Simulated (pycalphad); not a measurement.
Computed with pycalphad from the COST 507 light-alloy database (1999), at 1 atm. The data set is of 1999 and partly superseded. Phase fractions are per mole of atoms.

Compare equilibrium and Scheil-Gulliver solidification of Al-11.09Sn-3.94Zn (at.%).

Both start at the liquidus, 874 K. In full equilibrium the last liquid goes at 476 K (range 398 K), and at 475 K the alloy holds fcc + bct (Sn). With no diffusion in the solid (Scheil-Gulliver, steps of 2 K) the liquid lasts to an invariant point at 471 K (range 403 K), where the last 0.13 of it freezes; the solid then holds fcc 0.87, bct (Sn) 0.11, hcp (Zn) 0.02.

```csv
"last step ahead of the change, T (K)",liquid left there,liquid composition there (at.%),solids forming below it
874,1.00,"11.1 Sn, 3.9 Zn",fcc
492,0.14,"81.2 Sn, 17.2 Zn",fcc + hcp (Zn)
471,0.13,"85.4 Sn, 13.4 Zn",bct (Sn) + fcc + hcp (Zn)
```
Solids once formed stay as they are in this model, so peritectic reactions do not proceed; the changes are located to one step.
